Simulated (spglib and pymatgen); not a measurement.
Space group Fm-3m (No. 225); a = b = c = 8.509 Å, α = β = γ = 90.00°

| atom | site | symmetry | x | y | z |
|---|---|---|---|---|---|
| Ba | 8c | -43m | 0.2500 | 0.2500 | 0.2500 |
| Eu | 4b | m-3m | 0.5000 | 0.5000 | 0.5000 |
| Ru | 4a | m-3m | 0.0000 | 0.0000 | 0.0000 |
| O | 24e | 4m.m | 0.0000 | 0.0000 | 0.2308 |

**Question.** Decompose the zone-centre vibrations into irreducible representations and say which are IR or Raman active.

**Answer.** Point group m-3m, 10 atoms in the primitive cell, 30 modes. Γ = A1g + Eg + T1g + 2T2g + 5T1u + T2u. Acoustic: T1u. IR active: 4T1u. Raman active: A1g + Eg + 2T2g. Silent: T1g + T2u. (Labels as in phonopy's character tables, standard setting.)

Coordinates from mp-1205665 of the Materials Project (computed, not measured). Worked out with spglib and pymatgen to 0.01 Å.
